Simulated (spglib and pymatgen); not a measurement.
Simulated powder pattern, Cu Kα, λ = 1.54184 Å (kinematic, ideal powder, no thermal factors, no anomalous dispersion; the 14 strongest lines at most, above 1 %, up to 2θ = 90°):

```
2θ (°)  I/Imax (%)
------  ----------
24.97           37
30.09           22
35.98          100
39.84           26
40.45           19
50.44           19
51.23           14
52.37           11
57.34           10
58.07           15
70.66           13
75.67           11
76.30          8.3
82.85          9.5
```

Task: Pick the candidate that matches the pattern.
(A) GdErCo4, F-43m (No. 216), a = b = c = 7.1521 Å, α = β = γ = 90.00°
(B) ErCo3B2, P6/mmm (No. 191), a = b = 4.9517 Å, c = 2.9678 Å, α = β = 90.00°, γ = 120.00°
(C) ErCoC, P4₂/mmc (No. 131), a = b = 3.6086 Å, c = 6.7534 Å, α = β = γ = 90.00°
(D) ErCoC2, Amm2 (No. 38), a = 3.4942 Å, b = 4.4601 Å, c = 5.9390 Å, α = β = γ = 90.00°

Result: D, ErCoC2, Amm2 (No. 38), a = 3.4942 Å, b = 4.4601 Å, c = 5.9390 Å, α = β = γ = 90.00°

Other candidates: ErCo3B2, DFT-relaxed, Materials Project mp-5353; ErCoC, DFT-relaxed, Materials Project mp-8475; GdErCo4, DFT-relaxed, Materials Project mp-1224689.

Coordinates from mp-13501 of the Materials Project (computed, not measured). (spglib and pymatgen; tolerance 0.01 Å.)
